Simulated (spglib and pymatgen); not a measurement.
**LiFeF₄ structure problem**

Given:

```cif
data_F8Fe2Li2
_chemical_formula_sum 'Li2 Fe2 F8'
_space_group_name_H-M_alt 'P 1'
_space_group_IT_number 1
_cell_length_a 4.58986
_cell_length_b 5.53650
_cell_length_c 4.94911
_cell_angle_alpha 90.000
_cell_angle_beta 90.899
_cell_angle_gamma 90.000
loop_
_space_group_symop_operation_xyz
  'x, y, z'
loop_
_atom_site_label
_atom_site_type_symbol
_atom_site_fract_x
_atom_site_fract_y
_atom_site_fract_z
_atom_site_occupancy
Li1 Li 0.50000 0.64646 0.75000 1
Li2 Li 0.50000 0.35354 0.25000 1
Fe1 Fe 0.00000 0.17145 0.75000 1
Fe2 Fe 0.00000 0.82855 0.25000 1
F1 F 0.22465 0.88956 0.92260 1
F2 F 0.77535 0.11044 0.07740 1
F3 F 0.77535 0.88956 0.57740 1
F4 F 0.22465 0.11044 0.42260 1
F5 F 0.26328 0.38134 0.91434 1
F6 F 0.73672 0.61866 0.08566 1
F7 F 0.73672 0.38134 0.58566 1
F8 F 0.26328 0.61866 0.41434 1
```

### Question
Find the space group, the conventional cell and the occupied Wyckoff positions.

### Answer
Monoclinic, point group 2/m, Pearson symbol mP12; the primitive cell holds 12 atoms. Sites, in one of the equivalent choices of origin:

Space group P2/c (No. 13); a = 4.5899 Å, b = 5.5365 Å, c = 4.9491 Å, α = γ = 90.00°, β = 90.90°

```csv
atom,site,symmetry,x,y,z
Li,2f,2,0.5000,0.3535,0.2500
Fe,2e,2,0.0000,0.1714,0.7500
F,4g,1,0.2246,0.1104,0.4226
F,4g,1,0.2633,0.6187,0.4143
```

Structure: Materials Project mp-755554, relaxed with DFT. Analysis: spglib and pymatgen, 0.01 Å.
